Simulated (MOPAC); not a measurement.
A run for MOPAC: PM3 on CdN, 2S+1 = 4, a spin state set in the input, which need not be the lowest, a point of a bond scan (R = 2.304 Å).

```
PM3 1SCF PRECISE CHARGE=0 UHF MS=1.5 THREADS=1
CdN

Cd     0.00000000 1     0.00000000 1     0.00000000 1
N      0.00000000 1     0.00000000 1     2.30353200 1
```

Output:

```
*******************************************************************************
 **                                                                           **
 **                              MOPAC v23.2.5                                **
 **                                                                           **
 *******************************************************************************
 ** MOPAC's Digital Object Identifier: https://doi.org/10.5281/zenodo.6511958 **
 **                                                                           **
 ** Please cite the open-source release paper for use of this MOPAC version:  **
 ** J. E. Moussa and J. J. P. Stewart (2026)                                  **
 ** MOPAC: An open-source semiempirical molecular orbital program             **
 ** J. Open Source Softw., 11(119), 8025, https://doi.org/10.21105/joss.08025 **
 *******************************************************************************

                              PM3 CALCULATION RESULTS

 *******************************************************************************
 *  PM3        - The PM3 Hamiltonian to be used
 *  UHF        - UNRESTRICTED HARTREE-FOCK CALCULATION
 *
 *
 *
 *                 CHARGE ON SYSTEM = 0
 *
 *
 *
 *  MS=        - IN MECI, MAGNETIC COMPONENT OF SPIN =  1.5
 *  PRECISE    - TIGHTER CRITERIA TO BE USED
 *  1SCF       - DO 1 SCF AND THEN STOP
 *  THREADS=1  - MULTI-THREADING NOT USED
 *  T=         - A TIME OF 172800.0 SECONDS REQUESTED
 *  DUMP=N     - RESTART FILE WRITTEN EVERY 7200.0 SECONDS REQUESTED
 *******************************************************************************
PM3 1SCF PRECISE CHARGE=0 UHF MS=1.5 THREADS=1
 CdN

   ATOM   CHEMICAL          X               Y               Z
  NUMBER   SYMBOL      (ANGSTROMS)     (ANGSTROMS)     (ANGSTROMS)

     1      Cd          0.00000000  *   0.00000000  *   0.00000000  *
     2       N          0.00000000  *   0.00000000  *   2.30353200  *



          CARTESIAN COORDINATES

    NO.       ATOM           X           Y           Z

     1        Cd          0.0000      0.0000      0.0000
     2         N          0.0000      0.0000      2.3035

  N: (PM3): J. J. P. STEWART, J. COMP. CHEM. 10, 209 (1989).
 Cd: (PM3): J. J. P. STEWART, J. COMP. CHEM. 12, 320-341 (1991).

           Empirical Formula: N Cd  =     2 atoms



      MOLECULAR POINT GROUP   :   C*v


          UHF CALCULATION, NO. OF ALPHA ELECTRONS =    5
                           NO. OF BETA  ELECTRONS =    2

 -------------------------------------------------------------------------------
 PM3 1SCF PRECISE CHARGE=0 UHF MS=1.5 THREADS=1
 CdN



     1SCF WAS SPECIFIED, SO BFGS WAS NOT USED
     SCF FIELD WAS ACHIEVED


                              PM3 CALCULATION
                                                       MOPAC v23.2.5 Linux




          FINAL HEAT OF FORMATION =        132.33077 KCAL/MOL =     553.67194 KJ/MOL


          COSMO AREA              =         68.24 SQUARE ANGSTROMS
          COSMO VOLUME            =         48.29 CUBIC ANGSTROMS

          IONIZATION POTENTIAL    =          7.376750 EV
          ALPHA SOMO LUMO (EV)    =         -7.377 21.765
          BETA  SOMO LUMO (EV)    =         -7.554  0.782
          NO. OF ALPHA ELECTRONS  =          5
          NO. OF BETA  ELECTRONS  =          2
          MOLECULAR WEIGHT        =        126.4167         POINT GROUP:  C*v

          MOLECULAR DIMENSIONS (Angstroms)

            Atom       Atom       Distance
            N     2   Cd     1     2.30353
            N     2   Cd     1     0.00000
           Cd     1    N     2     0.00000


          SCF CALCULATIONS        =          1





   ATOM   CHEMICAL          X               Y               Z
  NUMBER   SYMBOL      (ANGSTROMS)     (ANGSTROMS)     (ANGSTROMS)

     1      Cd          0.00000000  *   0.00000000  *   0.00000000  *
     2       N          0.00000000  *   0.00000000  *   2.30353200  *

                             CARTESIAN COORDINATES

   1   Cd        0.000000000     0.000000000     0.000000000
   2    N        0.000000000     0.000000000     2.303532000


           Empirical Formula: N Cd  =     2 atoms



      MOLECULAR POINT GROUP   :   C*v


          ALPHA EIGENVALUES
 -18.76475 -10.59428 -10.28286 -10.28286  -7.37675  21.76509  21.76509  22.18435


           BETA EIGENVALUES
 -16.01861  -7.55375   0.78162   2.17581   2.17581  22.65420  22.65420  23.24890


              NET ATOMIC CHARGES AND DIPOLE CONTRIBUTIONS

  ATOM NO.   TYPE          CHARGE      No. of ELECS.   s-Pop       p-Pop
    1         Cd           0.520498        1.4795     1.46278     0.01672
    2          N          -0.520498        5.5205     1.96543     3.55507
 DIPOLE           X         Y         Z       TOTAL
 POINT-CHG.     0.000     0.000    -5.759     5.759
 HYBRID         0.000    -0.000    -0.413     0.413
 SUM            0.000    -0.000    -6.172     6.172


          ATOMIC ORBITAL ELECTRON POPULATIONS

     Atom    s        px        py        pz
    1 Cd   1.46278   0.00034   0.00034   0.01604
    2  N   1.96543   0.99966   0.99966   1.55575


                    (SZ)    =    1.500000
                    (S**2)  =    3.751386


          ATOMIC ORBITAL SPIN POPULATIONS

    Atom   Total    s     px     py     pz
         Atomic
    1 Cd  0.5380  0.533  0.000  0.000  0.004
    2  N  2.4620  0.028  1.000  1.000  0.434

 **********************
 *                    *
 * JOB ENDED NORMALLY *
 *                    *
 **********************




 == MOPAC DONE ==
```

The run finished.

Cost: around 0.020 core-seconds (rough).
